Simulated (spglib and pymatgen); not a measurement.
## Y₂Te₃: a form to analyse

Y2Te3: orthorhombic, a = 8.7577 Å, b = 12.3468 Å, c = 26.2002 Å, α = 90.00°, β = 90.00°, γ = 90.00°.

Problem. Give the spacings of the planes (-2 2 1) and (313) and the angle between them.

Solution. d(-2 2 1) = 3.539 Å, d(313) = 2.702 Å, angle between normals 125.5°; both lie in the zone [5 9 -8].

Problem. Compute d for (1 1 -1) and (113) and their interplanar angle.

Solution. d(1 1 -1) = 6.892 Å, d(113) = 5.529 Å, angle between normals 54.5°; both lie in the zone [1 -1 0].

Problem. Compute d for (112) and (1 -2 1) and their interplanar angle.

Solution. d(112) = 6.271 Å, d(1 -2 1) = 4.955 Å, angle between normals 85.0°; both lie in the zone [5 1 -3].

Structure: Materials Project mp-1189791, relaxed with DFT. By spglib and pymatgen, symprec 0.01 Å.
